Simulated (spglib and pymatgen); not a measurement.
Space group P2₁/c (No. 14); a = 9.0481 Å, b = 5.6166 Å, c = 12.1706 Å, α = γ = 90.00°, β = 118.09°

```json
[
 {"atom": "Eu", "site": "4e", "symmetry": "1", "x": "0.1879", "y": "0.7417", "z": "0.2657"},
 {"atom": "Sn", "site": "4e", "symmetry": "1", "x": "0.2725", "y": "0.2429", "z": "0.0434"},
 {"atom": "F", "site": "4e", "symmetry": "1", "x": "0.2876", "y": "0.0520", "z": "0.4173"},
 {"atom": "F", "site": "4e", "symmetry": "1", "x": "0.7163", "y": "0.0528", "z": "0.0416"},
 {"atom": "F", "site": "4e", "symmetry": "1", "x": "0.5187", "y": "0.2304", "z": "0.1403"},
 {"atom": "F", "site": "4e", "symmetry": "1", "x": "0.0258", "y": "0.2624", "z": "0.4469"},
 {"atom": "F", "site": "4e", "symmetry": "1", "x": "0.2695", "y": "0.5260", "z": "0.1383"},
 {"atom": "F", "site": "4e", "symmetry": "1", "x": "0.2586", "y": "0.0495", "z": "0.1742"},
 {"atom": "F", "site": "4e", "symmetry": "1", "x": "0.0379", "y": "0.4050", "z": "0.2355"}
]
```

Task: Decompose the zone-centre vibrations into irreducible representations and say which are IR or Raman active.

Result: Point group 2/m, 36 atoms in the primitive cell, 108 modes. Γ = 27Ag + 27Bg + 27Au + 27Bu. Acoustic: Au + 2Bu. IR active: 26Au + 25Bu. Raman active: 27Ag + 27Bg. Silent: none. (Labels as in phonopy's character tables, standard setting.)

The structure is the DFT-relaxed one (GGA, GGA+U or r2SCAN) of Materials Project entry mp-21580. (spglib and pymatgen; tolerance 0.01 Å.)
